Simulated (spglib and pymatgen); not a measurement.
## Ce₂Mg₁₇Ru₄ structure problem

Space group I-42m (No. 121); a = b = 9.8731 Å, c = 10.0559 Å, α = β = γ = 90.00°

| atom | site | symmetry | x | y | z |
|---|---|---|---|---|---|
| Ce | 4e | 2.mm | 0.0000 | 0.0000 | 0.3532 |
| Mg | 2a | -42m | 0.0000 | 0.0000 | 0.0000 |
| Mg | 8g | .2. | 0.1758 | 0.5000 | 0.0000 |
| Mg | 8i | ..m | 0.2159 | 0.2159 | 0.0683 |
| Mg | 16j | 1 | 0.0526 | 0.7000 | 0.1893 |
| Ru | 8i | ..m | 0.1654 | 0.1654 | 0.3346 |

Task: List the strongest reflections for Cu Kα1 radiation (λ = 1.54056 Å).

Result: Simulated powder pattern, Cu Kα1, λ = 1.54056 Å (kinematic, ideal powder, no thermal factors, no anomalous dispersion; the 30 strongest lines at most, above 1 %, up to 2θ = 90°):

```
2θ (°)  d (Å)  I/Imax (%)          hkl
------  -----  ----------  -----------
12.55   7.045         100        (101)
12.67   6.981          85        (110)
17.62   5.028          12        (002)
21.76   4.080          37        (112)
21.97   4.043          76        (211)
25.50   3.491          15        (220)
28.09   3.174          48        (103)
28.57   3.122         7.5        (310)
31.17   2.867          10        (222)
33.54   2.670          39        (213)
33.90   2.642          17        (321)
38.01   2.365          36        (114)
38.30   2.348          18        (303)
38.62   2.329          42        (411)
38.66   2.327          55        (330)
40.84   2.208         9.7        (420)
42.60   2.121          40        (323)
44.37   2.040          13        (224)
44.80   2.021          15        (422)
46.85   1.938          16  (431)+(501)
53.84   1.701          32  (433)+(503)
55.34   1.659          15        (424)
55.82   1.646          12        (600)
60.28   1.534         7.9        (514)
63.64   1.461          11        (613)
65.00   1.434         8.6        (444)
69.00   1.360          13        (336)
69.86   1.345         8.0  (712)+(552)
78.26   1.221         8.9  (714)+(554)
81.99   1.174         7.5        (606)
```

Coordinates from mp-1191224 of the Materials Project (computed, not measured). By spglib and pymatgen, symprec 0.01 Å.
